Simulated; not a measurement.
Subject: the energy of the reaction as written. Reaction: 2 Ta (bcc) + 1/2 N2 (gas) → cell A. A negative value means that the right-hand side lies lower.

Cell A: a sheet of composition Ta2N laid out as a (111) plane of TaN (rock salt, Fm-3m), 3 atoms, hexagonal cell of 3.12 Å (8.4 Å²), symmetry P-3m1, 2.3 Å thick under 16 Å of vacuum, in-plane vectors held at the crystal's; planes from bottom to top: Ta | N | Ta; all atoms within 0.5 Å of the crystal's sites, so no reconstruction; a model cell; partly filled levels (a metallic host or states in the gap) with PBE; spin state with PBE: no moments, k-point mesh 11×11×1.
```
CELL_PARAMETERS angstrom
      3.12346     0.00000     0.00000
     -1.56173     2.70499     0.00000
      0.00000     0.00000    18.55029
ATOMIC_POSITIONS crystal
  Ta 0.33333 0.66667 0.56227
  N  0.00000 0.00000 0.50000
  Ta 0.66667 0.33333 0.43773
```

Reference: Ta (bcc, Im-3m), 1 atom in the cell, k-point mesh 26×26×26 on the run's own vectors. Conventional cell: a = b = c = 3.320 Å, α = β = γ = 90.00°.

Reference: an isolated N2 molecule (singlet) in a box of 11 × 11 × 13 Å.

Plane-wave PAW calculations with the program, its default PAW set, cutoff 420 eV, 500 eV for r2SCAN. The structures are at rest with PBE, within the held lattices; other levels are single points on them. Neutral cells; Fermi-Dirac smearing of at most 0.10 eV in the solids, energies taken to zero width. The lattices are those relaxed with PBE or held as stated, so at other levels the solids can be strained, which adds to the spread. A dispersion term (D3(BJ), or D4 for r2SCAN) was computed beside these levels and is taken off wherever the name lacks it. No zero-point or thermal terms. Spin-orbit coupling is left out. Cell A has symmetry P-3m1 and got no random move, so less symmetric positions, which may lie lower, weren't tried.

Give the value at the level PBE.

0.70 eV, for 2 Ta (bcc) + 1/2 N2 (gas) → cell A.

What do the other levels give, and how wide is the spread?


```tsv
Method	value (eV)	less PBE
r2SCAN	0.58	-0.12
```

The levels span 0.12 eV, from r2SCAN (0.58) to PBE (0.70).
